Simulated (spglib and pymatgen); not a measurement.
# Ca3(SiIr)4 in I-43m

```cif
data_Ca6Ir8Si8
_chemical_formula_sum 'Ca6 Si8 Ir8'
_space_group_name_H-M_alt 'I-43m'
_space_group_IT_number 217
_space_group_name_Hall 'I -4 2 3'
_cell_length_a 7.43169
_cell_length_b 7.43169
_cell_length_c 7.43169
_cell_angle_alpha 90.000
_cell_angle_beta 90.000
_cell_angle_gamma 90.000
loop_
_atom_site_label
_atom_site_type_symbol
_atom_site_symmetry_multiplicity
_atom_site_Wyckoff_symbol
_atom_site_fract_x
_atom_site_fract_y
_atom_site_fract_z
_atom_site_occupancy
Ca1 Ca 6 b 0.00000 0.00000 0.50000 1
Si1 Si 8 c 0.31680 0.31680 0.31680 1
Ir1 Ir 8 c 0.13920 0.13920 0.13920 1
```

Problem. Decompose the zone-centre vibrations into irreducible representations and say which are IR or Raman active.

Solution. Point group -43m, 11 atoms in the primitive cell, 33 modes. Γ = 2A1 + 2E + 3T1 + 6T2. Acoustic: T2. IR active: 5T2. Raman active: 2A1 + 2E + 5T2. Silent: 3T1. (Labels as in phonopy's character tables, standard setting.)

Problem. Can this crystal be polar, piezoelectric or chiral, and how many independent tensor components has it?

Solution. 
```
Item                                                                                   Result
------------------------  -------------------------------------------------------------------
Point group                                                                              -43m
Centre of inversion                                                                        no
Chiral (Sohncke) group                                                                     no
Spontaneous polarisation                                                            forbidden
Dielectric tensor                                       1 independent; non-zero ε11, ε22, ε33
Piezoelectric tensor                                    1 independent; non-zero d14, d25, d36
Elastic tensor            3 independent; non-zero C11, C12, C13, C22, C23, C33, C44, C55, C66
```

(Cartesian frame: a along x, b in the xy plane; Voigt indices.)

Coordinates from mp-11176 of the Materials Project (computed, not measured). (spglib and pymatgen; tolerance 0.01 Å.)
